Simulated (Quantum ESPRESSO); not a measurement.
Output of a Quantum ESPRESSO run (abridged):

```
     Message from routine setup:
     using ibrav=0 with symmetry is DISCOURAGED, use correct ibrav instead
     G-vector sticks info
     --------------------
     sticks:   dense  smooth     PW     G-vecs:    dense   smooth      PW
     Sum        1285     649    199                30155    10777    1837

     bravais-lattice index     =            0
     lattice parameter (alat)  =       6.4882  a.u.
     unit-cell volume          =     193.1369 (a.u.)^3
     number of atoms/cell      =            2
     number of atomic types    =            2
     number of electrons       =        10.00
     number of Kohn-Sham states=            9
     kinetic-energy cutoff     =      55.0000  Ry
     charge density cutoff     =     440.0000  Ry
     scf convergence threshold =      1.0E-10
     mixing beta               =       0.7000
     number of iterations used =            8  plain     mixing
     Exchange-correlation= PBE
                           (   1   4   3   4   0   0   0)

     crystal axes: (cart. coord. in units of alat)
               a(1) = (   0.000000   0.707107   0.707107 )
               a(2) = (   0.707107   0.000000   0.707107 )
               a(3) = (   0.707107   0.707107   0.000000 )

     reciprocal axes: (cart. coord. in units 2 pi/alat)
               b(1) = ( -0.707107  0.707107  0.707107 )
               b(2) = (  0.707107 -0.707107  0.707107 )
               b(3) = (  0.707107  0.707107 -0.707107 )

     ./na_pbe_v1.5.uspp.F.UPF
     Pseudo is Ultrasoft, Zval =  9.0
     Using radial grid of  819 points,  5 beta functions with:
     Q(r) pseudized with  8 coefficients,  rinner =    1.250   1.250   1.250
                                                       1.250   1.250

     ./H.pbe-rrkjus_psl.1.0.0.UPF
     Pseudo is Ultrasoft, Zval =  1.0
     Using radial grid of  929 points,  2 beta functions with:
     Q(r) pseudized with 0 coefficients

     atomic species   valence    mass     pseudopotential
     Na                9.00    22.98980     Na( 1.00)
     H                 1.00     1.00800     H ( 1.00)

     48 Sym. Ops., with inversion, found

   Cartesian axes

     site n.     atom                  positions (alat units)
         1        Na     tau(   1) = (   0.0000000   0.0000000   0.0000000  )
         2        H      tau(   2) = (   0.7071068   0.7071068   0.7071068  )

   Crystallographic axes

     site n.     atom                  positions (cryst. coord.)
         1        Na     tau(   1) = (  0.0000000  0.0000000  0.0000000  )
         2        H      tau(   2) = (  0.5000000  0.5000000  0.5000000  )

     number of k points=    35  Fermi-Dirac smearing, width (Ry)=  0.0007
                       cart. coord. in units 2pi/alat
        k(    1) = (   0.0000000   0.0000000   0.0000000), wk =   0.0027435
        k(    2) = (   0.0785674   0.0785674  -0.0785674), wk =   0.0219479
        k(    3) = (   0.1571348   0.1571348  -0.1571348), wk =   0.0219479
   [... 32 lines left out ...]

     Dense  grid:    30155 G-vectors     FFT dimensions: (  45,  45,  45)

     Smooth grid:    10777 G-vectors     FFT dimensions: (  32,  32,  32)

     Initial potential from superposition of free atoms

     starting charge       9.9937, renormalised to      10.0000

     Self-consistent Calculation

     iteration #  1     ecut=    55.00 Ry     beta= 0.70
     Davidson diagonalization with overlap

---- Real-time Memory Report at c_bands before calling an iterative solver
           103 MiB given to the printing process from OS
            31 MiB allocation reported by mallinfo(arena+hblkhd)
------------------
     ethr =  1.00E-02,  avg # of iterations =  5.8

     Threshold (ethr) on eigenvalues was too large:
     Diagonalizing with lowered threshold

     Davidson diagonalization with overlap

---- Real-time Memory Report at c_bands before calling an iterative solver
           110 MiB given to the printing process from OS
            39 MiB allocation reported by mallinfo(arena+hblkhd)
------------------
     ethr =  9.23E-04,  avg # of iterations =  1.2

     total energy              =     -96.52623608 Ry
     estimated scf accuracy    <       0.09191426 Ry

     iteration #  2     ecut=    55.00 Ry     beta= 0.70
     Davidson diagonalization with overlap

---- Real-time Memory Report at c_bands before calling an iterative solver
           116 MiB given to the printing process from OS
            44 MiB allocation reported by mallinfo(arena+hblkhd)
------------------
     ethr =  9.19E-04,  avg # of iterations =  2.0

     total energy              =     -96.54032715 Ry
     estimated scf accuracy    <       0.00167322 Ry

     iteration #  3     ecut=    55.00 Ry     beta= 0.70
     Davidson diagonalization with overlap

---- Real-time Memory Report at c_bands before calling an iterative solver
           116 MiB given to the printing process from OS
            44 MiB allocation reported by mallinfo(arena+hblkhd)
------------------
     ethr =  1.67E-05,  avg # of iterations =  3.8

     total energy              =     -96.54070108 Ry
     estimated scf accuracy    <       0.00009293 Ry

   [... 2 blocks of this kind left out ...]

     iteration #  6     ecut=    55.00 Ry     beta= 0.70
     Davidson diagonalization with overlap

---- Real-time Memory Report at c_bands before calling an iterative solver
           117 MiB given to the printing process from OS
            45 MiB allocation reported by mallinfo(arena+hblkhd)
------------------
     ethr =  5.92E-10,  avg # of iterations =  2.2

     total energy              =     -96.54072666 Ry
     estimated scf accuracy    <          2.7E-09 Ry

     iteration #  7     ecut=    55.00 Ry     beta= 0.70
     Davidson diagonalization with overlap

---- Real-time Memory Report at c_bands before calling an iterative solver
           118 MiB given to the printing process from OS
            45 MiB allocation reported by mallinfo(arena+hblkhd)
------------------
     ethr =  2.74E-11,  avg # of iterations =  2.2

     End of self-consistent calculation

          k = 0.0000 0.0000 0.0000 (  1363 PWs)   bands (ev):

   -49.6901 -21.5756 -21.5756 -21.5756  -3.0094  10.8590  16.0645  16.0645
    16.0647

     occupation numbers
     1.0000   1.0000   1.0000   1.0000   1.0000   0.0000   0.0000   0.0000
     0.0000

          k = 0.0786 0.0786-0.0786 (  1327 PWs)   bands (ev):

   -49.6894 -21.5861 -21.5769 -21.5769  -2.8001  10.1840  13.7317  15.3631
    15.3632

     occupation numbers
     1.0000   1.0000   1.0000   1.0000   1.0000   0.0000   0.0000   0.0000
     0.0000

   [... 33 blocks of this kind left out ...]

     the Fermi energy is     4.1483 ev

!    total energy              =     -96.54072666 Ry
     estimated scf accuracy    <          3.0E-11 Ry
     smearing contrib. (-TS)   =       0.00000000 Ry
     internal energy E=F+TS    =     -96.54072666 Ry

     The total energy is F=E-TS. E is the sum of the following terms:
     one-electron contribution =     -79.37413547 Ry
     hartree contribution      =      41.01996068 Ry
     xc contribution           =     -15.07577595 Ry
     ewald contribution        =     -43.11077593 Ry

     convergence has been achieved in   7 iterations

     Forces acting on atoms (cartesian axes, Ry/au):

     atom    1 type  1   force =     0.00000000   -0.00000000   -0.00000000
     atom    2 type  2   force =    -0.00000000    0.00000000    0.00000000

     Total force =     0.000000     Total SCF correction =     0.000000

          total   stress  (Ry/bohr**3)                   (kbar)     P=       -2.44
  -0.00001661   0.00000000   0.00000000           -2.44        0.00        0.00
  -0.00000000  -0.00001661   0.00000000           -0.00       -2.44        0.00
   0.00000000   0.00000000  -0.00001661            0.00        0.00       -2.44

   JOB DONE.
```

**Question.** Reconstruct the input of this run.

**Answer.** Other spellings and defaults could give the same log, and not every line can be read from it. The input that was run (DFT, PBE, plane waves, SSSP 1.1.2 efficiency (PBE) pseudopotentials):

```fortran
&control
  calculation = 'scf',
  prefix = 'pwscf',
  outdir = './work',
  pseudo_dir = './',
  verbosity = 'high',
  tprnfor = .true.,
  tstress = .true.,
/
&system
  ibrav = 0,
  nat = 2,
  ntyp = 2,
  ecutwfc = 55,
  ecutrho = 440,
  occupations = 'smearing',
  smearing = 'fd',
  degauss = 0.000734986,
/
&electrons
  conv_thr = 1.0d-10,
/
ATOMIC_SPECIES
Na    22.9898  na_pbe_v1.5.uspp.F.UPF
H      1.0080  H.pbe-rrkjus_psl.1.0.0.UPF
ATOMIC_POSITIONS crystal
Na    0.0000000000    0.0000000000    0.0000000000
H     0.5000000000    0.5000000000    0.5000000000
K_POINTS automatic
9 9 9  0 0 0
CELL_PARAMETERS angstrom
   0.0000000000     2.4278000000     2.4278000000
   2.4278000000     0.0000000000     2.4278000000
   2.4278000000     2.4278000000     0.0000000000
```

The starting cell has typed, rounded lattice constants, without a prior relaxation at this level. Its lattice was rescaled by up to half a per cent.
